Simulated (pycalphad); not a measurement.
Computed with pycalphad from the COST 507 light-alloy database (1999), at 1 atm. The database dates from 1999; later assessments differ in places, in temperatures and in the compounds included.

Molar enthalpy of Al-89.31Sn (wt.%) in equilibrium (SER reference):

```
T (°C)  H (kJ/mol)           phases
------  ----------  ---------------
1327         49.67           LIQUID
1247         47.30           LIQUID
1167         44.93           LIQUID
1087         42.56           LIQUID
1007         40.20           LIQUID
927          37.83           LIQUID
847          35.46           LIQUID
767          33.10           LIQUID
687          30.73           LIQUID
607          28.37           LIQUID
567          27.20           LIQUID
527          25.66  LIQUID + FCC_A1
447          19.66  LIQUID + FCC_A1
367          15.70  LIQUID + FCC_A1
287          12.58  LIQUID + FCC_A1
207           5.14  BCT_A5 + FCC_A1
167           3.93  BCT_A5 + FCC_A1
127           2.78  BCT_A5 + FCC_A1
```

Cooling from 567 °C to 207 °C, across the freezing range, releases 22.1 kJ/mol, or 253 J/g. The slope is 29 J/(mol K) in the liquid and 30 J/(mol K) just below the solidus, where it includes any heat of precipitation. Liquidus 532 °C, solidus 229 °C. Changes were sought between steps of 40 K, so a narrower field can be missed.

FCC_A1 is fcc; BCT_A5 is bct (Sn).
